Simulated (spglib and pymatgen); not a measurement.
SrGaSnH: a form to analyse

Space group P3m1 (No. 156); a = 4.4874 Å, b = 4.4874 Å, c = 5.1655 Å, α = 90.00°, β = 90.00°, γ = 120.00°

```json
[
 {"atom": "Sr", "site": "1a", "symmetry": "3m.", "x": "0.0000", "y": "0.0000", "z": "0.9985"},
 {"atom": "Ga", "site": "1c", "symmetry": "3m.", "x": "0.6667", "y": "0.3333", "z": "0.6009"},
 {"atom": "Sn", "site": "1b", "symmetry": "3m.", "x": "0.3333", "y": "0.6667", "z": "0.4506"},
 {"atom": "H", "site": "1c", "symmetry": "3m.", "x": "0.6667", "y": "0.3333", "z": "0.9394"}
]
```

Problem. Which lines does a powder of this crystal give with Cu Kα radiation (λ = 1.54184 Å)?

Solution. Simulated powder pattern, Cu Kα, λ = 1.54184 Å (kinematic, ideal powder, no thermal factors, no anomalous dispersion; the 30 strongest lines at most, above 1 %, up to 2θ = 90°):

```csv
2θ (°),d (Å),I/Imax (%),hkl
17.17,5.166,11,(0001)
22.88,3.886,3.5,(1 0 -1 0)
28.75,3.105,100,(0 1 -1 1)+(1 0 -1 1)
34.73,2.583,12,(0002)
40.19,2.244,43,(1 1 -2 0)
42.00,2.151,18,(1 0 -1 2)+(0 1 -1 2)
44.00,2.058,5.7,(1 1 -2 1)
50.16,1.819,21,(2 0 -2 1)+(0 2 -2 1)
54.15,1.694,19,(1 1 -2 2)
58.64,1.574,14,(0 1 -1 3)+(1 0 -1 3)
59.54,1.553,6.4,(0 2 -2 2)+(2 0 -2 2)
66.14,1.413,18,(1 2 -3 1)+(2 1 -3 1)
73.04,1.295,7.0,(3 0 -3 0)
73.49,1.289,7.0,(2 0 -2 3)+(0 2 -2 3)
74.28,1.277,6.5,(2 1 -3 2)+(1 2 -3 2)
75.69,1.256,1.1,(3 0 -3 1)+(0 3 -3 1)
77.96,1.225,5.3,(1 0 -1 4)+(0 1 -1 4)
83.48,1.158,5.4,(3 0 -3 2)+(0 3 -3 2)
86.82,1.122,4.5,(2 2 -4 0)
87.07,1.119,1.2,(1 1 -2 4)
87.24,1.117,9.1,(1 2 -3 3)+(2 1 -3 3)
```

Structure: Materials Project mp-978852, relaxed with DFT. By spglib and pymatgen, symprec 0.01 Å.
